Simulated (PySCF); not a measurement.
Gas-phase reaction: SbCl₅ + H₂ → SbCl₃ + 2 HCl

Energies from PySCF, thermal terms from the rigid-rotor harmonic-oscillator model, ideal gas at 1 bar. † marks an energy on the PBE0/def2-TZVP geometry and frequencies; other levels use their own. MP2 freezes the core. All species are closed-shell singlets. Sb: scalar-relativistic def2 core potential, no spin-orbit coupling. MP2 isn't extrapolated to the basis-set limit; its ΔH°(298 K) is -105.8 kJ in def2-SVP and -105.9 kJ in def2-TZVPP. The harmonic model lacks anharmonicity and excited electronic states, which grow with temperature; levels with a mode under 35 cm⁻¹ are left out. Soft modes under 120 cm⁻¹ make the harmonic entropy rough for SbCl₅, SbCl₃.

ΔH° and ΔS° at 298 K: BLYP/def2-TZVP† -144 kJ, 177 J/K; M06-2X/def2-TZVP† -82 kJ, 177 J/K; MP2/def2-SVP† -106 kJ, 177 J/K; MP2/def2-TZVPP† -106 kJ, 177 J/K; PBE0/def2-QZVP† -116 kJ, 177 J/K; PBE0/def2-TZVP -112 kJ, 177 J/K.

With the heat capacities included, give log10 K (1 bar) at 1000, 1200, 1400, 1600, 2500 K from BLYP/def2-TZVP†, M06-2X/def2-TZVP†, MP2/def2-SVP†, MP2/def2-TZVPP†, PBE0/def2-QZVP†, PBE0/def2-TZVP.


```json
[
 {"T (K)": "1000", "BLYP/def2-TZVP†": "16.3", "M06-2X/def2-TZVP†": "13.1", "MP2/def2-SVP†": "14.3", "MP2/def2-TZVPP†": "14.3", "PBE0/def2-QZVP†": "14.9", "PBE0/def2-TZVP": "14.6"},
 {"T (K)": "1200", "BLYP/def2-TZVP†": "14.9", "M06-2X/def2-TZVP†": "12.2", "MP2/def2-SVP†": "13.3", "MP2/def2-TZVPP†": "13.3", "PBE0/def2-QZVP†": "13.7", "PBE0/def2-TZVP": "13.5"},
 {"T (K)": "1400", "BLYP/def2-TZVP†": "13.9", "M06-2X/def2-TZVP†": "11.6", "MP2/def2-SVP†": "12.5", "MP2/def2-TZVPP†": "12.5", "PBE0/def2-QZVP†": "12.9", "PBE0/def2-TZVP": "12.7"},
 {"T (K)": "1600", "BLYP/def2-TZVP†": "13.2", "M06-2X/def2-TZVP†": "11.1", "MP2/def2-SVP†": "11.9", "MP2/def2-TZVPP†": "11.9", "PBE0/def2-QZVP†": "12.3", "PBE0/def2-TZVP": "12.1"},
 {"T (K)": "2500", "BLYP/def2-TZVP†": "11.2", "M06-2X/def2-TZVP†": "9.9", "MP2/def2-SVP†": "10.4", "MP2/def2-TZVPP†": "10.4", "PBE0/def2-QZVP†": "10.6", "PBE0/def2-TZVP": "10.5"}
]
```
